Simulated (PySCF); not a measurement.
The group X on CF3-X is varied. Gas-phase values, no solvent. Strings in code marks are SMILES.

Method: PBE-D3(BJ)/def2-TZVP // B3LYP-D3(BJ)/def2-TZVP (PySCF). Excitations are Tamm–Dancoff values on a coarser integration grid. The basis has no diffuse functions, so Rydberg states are missing or too high.

```
species                   HOMO–LUMO gap (eV)  dipole moment (D)  T1 excitation (TDA) (eV)
------------------------  ------------------  -----------------  ------------------------
X = H (`FC(F)F`)                       10.58               1.47                     10.07
X = fluoro (`FC(F)(F)F`)               11.99               0.00                         –
X = bromo                               5.69               0.25                      5.31
X = iodo                                4.20               0.59                      3.86
```
